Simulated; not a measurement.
Checking a run of the unnamed code on NbP (P1, 4 atoms in the cell). The aim is a self-consistent single point with DFT, PBE, plane waves, default PAW files.

The input file:

Input for the unnamed code:
```yaml
# NbP
crystal:
  lattice:
    - [-1.674925, 1.674925, 5.740110]
    - [1.674925, -1.674925, 5.740110]
    - [1.674925, 1.674925, -5.740110]
  atoms:
    - { symbol: Nb, position: [0.748506, 0.748955, -0.001949] }
    - { symbol: Nb, position: [0.495436, 0.990443, 0.488712] }
    - { symbol: P, position: [0.341675, 0.341666, 0.016613] }
    - { symbol: P, position: [0.079643, 0.584196, 0.496623] }
basis:
  ecutwfc: 65.0
kpoints:
  mp_grid: { grid: [8, 8, 11] }
hamiltonian:
  xc: pbe
  pseudopotentials: { kind: paw }
scf:
  occupations: { method: cold, width: 0.1 }
output:
  forces: true
  eigenvalues: true
  stress: true
```

Log, with long lists cut:

```
WARN basis.ecutwfc = 65 eV is below the records' recommended cutoff, and the density's cutoff is lower with it unless basis.ecutrho_ratio is high enough to …
WARN dft: RAYON_NUM_THREADS=1 ignored (pool sized by the plan → 1); use --threads N
basis.fft_grid_basis auto: the FFT boxes are laid along the combinations [[1, 0, 1], [0, 1, 1], [0, 0, 1]] of the cell's own vectors, 3.350, 3.350 and 6.210 Å …
Pseudopotentials: kind: paw
Pseudopotential: Nb, paw, valence charge 13
Pseudopotential: P, paw, valence charge 5
Crystal: 4 atoms, lattice volume = 64.413 Å³
Basis set: ecut = 65 eV, 63 PW (Γ), FFT grids on a1+a3, a2+a3, a3, exchange–correlation on 30×30×36 points (8 copies of the dense FFT grid, shifted against one another)
Bands: 22, of which v1, the nominal top of the filled ones, is band 18 counted from 1 (17 counted from 0)
Symmetry: 1 space group operations
Space group: P1 (ITA 1), of the structure as read, at distance tolerance 4.0e-5 Å
k-points: 354 of 704 (time reversal used)
Initial density: superposition of atomic densities (neutral atoms: chi_scale 0, normalization atom), corrected by the library's trained network
Initial wavefunctions: pseudopotential atomic-orbital guess
Eigensolver: davidson
Functional: x = pbe(κ = 0.804, μ = 0.2195149727645171), c = pbe(β = 0.06672455060314922)
SCF iter   1: F=—  HF=-10406.041765 eV  |F-HF|=—  |Δ(HF+E_count)|=         —  Δρ=4.66e-1  dr2=1.49e2  ethr=1.77e-3  ⟨swp⟩=1.0  Hψ=27120  notcnv=0
all-band conjugate gradients solve this SCF's bands
preconditioner: auto → none
SCF iter   2: F=—  HF=-10320.314065 eV  |F-HF|=—  |Δ(HF+E_count)|=    8.57e1  S|Δr|=   3.07e-3  Δρ=2.23e-1  dr2=2.69e1  ethr=1.77e-3  ⟨swp⟩=3.9  Hψ=22799  notcnv=0
   [... lines left out ...]
SCF iter   8: F=—  HF=-10301.710425 eV  |F-HF|=—  |Δ(HF+E_count)|=   8.50e-3  S|Δr|=    0.00e0  Δρ=6.84e-5  dr2=2.52e-6  ethr=2.47e-7  ⟨swp⟩=2.0  Hψ=11222  notcnv=0
SCF iter   9: F=—  HF=-10301.710424 eV  |F-HF|=—  |Δ(HF+E_count)|=   4.42e-7  S|Δr|=    0.00e0  Δρ=1.53e-5  dr2=1.11e-7  ethr=6.99e-9  ⟨swp⟩=2.1  Hψ=10238  notcnv=0
SCF iter  10: F=-10301.710424 eV  HF=-10301.710424 eV  |F-HF|=2.48e-9  |Δ(HF+E_count)|=   2.51e-9  S|Δr|=    0.00e0  Δρ=2.44e-6  dr2=4.93e-9  ethr=2.78e-10  ⟨swp⟩=6.2  Hψ=31458  notcnv=0
SCF 1 converged in 10 iterations: F = -10301.710424 eV  dr2 = 4.93e-9
Stability not checked (fill_not_monotonic)
Free energy (F): -10301.710424 eV
Internal energy: -10301.710354 eV  (E = F + TS)
E sigma→0 (E₀):  -10301.710401 eV
Entropy (-TS):   -0.000070 eV (-0.017 meV/atom)
Fermi energy:    19.436897 eV
--- Forces (eV/Å), atoms counted from 1 ---
  atom   1  Nb    -0.05853324    -0.07358461     0.04650315
  atom   2  Nb     0.09842316     0.15617056     0.19415419
  atom   3  P     -0.09788792    -0.12965979    -0.10752455
  atom   4  P      0.05805283     0.04666292    -0.13195851
--- Stress (GPa, compression-positive) ---
      -20.676462       0.297187       0.847557
        0.297187     -21.328111       0.477531
        0.847557       0.477531     -11.452128
  P = ⅓ Tr σ = -17.8189 GPa (-178.189 kbar)
  The stress holds the Pulay correction. Without it, at fixed plane waves, as pw.x and ABINIT print it: P = -962.9905 GPa
```

**Question.** Is this run sound? If not, what is wrong?

**Answer.** The run is not sound. The fault is a basis or grid far too coarse for these potentials. Far below the cutoff that the potentials were made for, the basis cannot represent the orbitals near the nuclei, and energies, forces and above all the stress go wrong. To fix it, restore the cutoff that the potentials need and check convergence. The run converged in 10 iterations without an error; against the sound input the free energy goes up by 79.6 eV/atom, the pressure goes from -0.91 to -17.82 GPa and the largest force goes from 0.623 to 0.268 eV/Å. At a fixed set of plane waves, without the program's Pulay estimate, the pressure is -962.99 GPa against -0.94 GPa.

The sound input it was made from differs as follows (other fixes are possible):
```diff
-  ecutwfc: 65.0
+  ecutwfc: 30.9 Ry
-  occupations: { method: cold, width: 0.1 }
+  occupations: { method: cold, width: 0.0073 Ry }
```

With that input, the run converged in 6 iterations: free energy E − TS (on the zero of these files) -10620.0478 eV; pressure -0.91 GPa; largest force (vector length) 0.623 eV/Å (DFT, PBE, plane waves, default PAW files).

On the sound input: the starting cell comes from a database of computed structures (which also holds hypothetical and non-ambient phases and stackings), without a prior relaxation at this level. Its atoms were displaced at random from the sites of space group no. 109. Spin polarisation is off. The unnamed code's pressure includes its estimate of the finite-basis (Pulay) stress.
